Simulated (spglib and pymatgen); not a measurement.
Film: GdCu2, Imma (No. 74), a = 4.3034 Å, b = 6.8823 Å, c = 7.2733 Å, α = β = γ = 90.00°.

Substrate: Si, Fd-3m, origin choice 1 (No. 227), a = b = c = 5.4437 Å, α = β = γ = 90.00°; face (110).

**Question.** Find a small coincidence cell for low-index faces of GdCu2 on Si (110), and its misfit.

**Answer.** Several could match; the one computed here: lattice matching after Zur and McGill, cells up to 250 Å², about 3 % in length and 1 % in angle, strain as put on the film; geometry alone, chemistry at the interface ignored.

| film face | film meshes | substrate meshes | area (Å²) | side 1 (Å) | side 2 (Å) | angle (°) | strain 1 (%) | strain 2 (%) |
|---|---|---|---|---|---|---|---|---|
| (100) | none | – | – | – | – | – | – | – |
| (010) | none | – | – | – | – | – | – | – |
| (001) | none | – | – | – | – | – | – | – |
| (110) | 7 | 10 | 209.5 | 12.77 | 16.78 | 78.0 | +0.5 | +0.7 |

Si: Structure: Materials Project mp-149, relaxed with DFT.

The structure is the DFT-relaxed one (GGA, GGA+U or r2SCAN) of Materials Project entry mp-1077933. (spglib and pymatgen; tolerance 0.01 Å.)
